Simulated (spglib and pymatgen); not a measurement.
Simulated powder pattern, Fe Kα, λ = 1.93735 Å (kinematic, ideal powder, no thermal factors, no anomalous dispersion; the 14 strongest lines at most, above 1 %, up to 2θ = 90°):

| 2θ (°) | I/Imax (%) |
|---|---|
| 29.24 | 11 |
| 29.34 | 20 |
| 41.90 | 100 |
| 41.96 | 24 |
| 41.98 | 25 |
| 51.96 | 13 |
| 51.98 | 14 |
| 60.64 | 15 |
| 60.85 | 27 |
| 68.77 | 4.9 |
| 76.47 | 9.6 |
| 76.48 | 10 |
| 76.61 | 16 |
| 76.64 | 21 |

Task: Pick the candidate that matches the pattern.
A. ScMnO3, P2₁/c (No. 14), a = 5.1167 Å, b = 5.4225 Å, c = 9.0992 Å, α = γ = 90.00°, β = 119.96°
B. YMnO3, Pnma (No. 62), a = 5.8895 Å, b = 7.4955 Å, c = 5.3362 Å, α = β = γ = 90.00°
C. EuMnO3, Pnma (No. 62), a = 5.4113 Å, b = 7.6757 Å, c = 5.4086 Å, α = β = γ = 90.00°
D. EuCO3, Pnma (No. 62), a = 5.9435 Å, b = 5.1097 Å, c = 8.4149 Å, α = β = γ = 90.00°

Result: C, EuMnO3, Pnma (No. 62), a = 5.4113 Å, b = 7.6757 Å, c = 5.4086 Å, α = β = γ = 90.00°

Other candidates: ScMnO3, DFT-relaxed, Materials Project mp-1105811; EuCO3, DFT-relaxed, Materials Project mp-554518; YMnO3, DFT-relaxed, Materials Project mp-20699.

Structure: Materials Project mp-20614, relaxed with DFT. (spglib and pymatgen; tolerance 0.01 Å.)
